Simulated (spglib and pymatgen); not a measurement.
**YbTaO₄ in P2/c**

Space group P2/c (No. 13); a = 5.059 Å, b = 5.583 Å, c = 5.528 Å, α = γ = 90.00°, β = 95.66°

| atom | site | symmetry | x | y | z |
|---|---|---|---|---|---|
| Yb | 2e | 2 | 0.0000 | 0.2262 | 0.7500 |
| Ta | 2f | 2 | 0.5000 | 0.2883 | 0.2500 |
| O | 4g | 1 | 0.7194 | 0.4386 | 0.0159 |
| O | 4g | 1 | 0.2506 | 0.0816 | 0.0977 |

Problem. How many optical modes are there at Γ, of which symmetry, and which show in IR and Raman spectra?

Solution. Point group 2/m, 12 atoms in the primitive cell, 36 modes. Γ = 8Ag + 10Bg + 8Au + 10Bu. Acoustic: Au + 2Bu. IR active: 7Au + 8Bu. Raman active: 8Ag + 10Bg. Silent: none. (Labels as in phonopy's character tables, standard setting.)

Coordinates from mp-4574 of the Materials Project (computed, not measured). (spglib and pymatgen; tolerance 0.01 Å.)
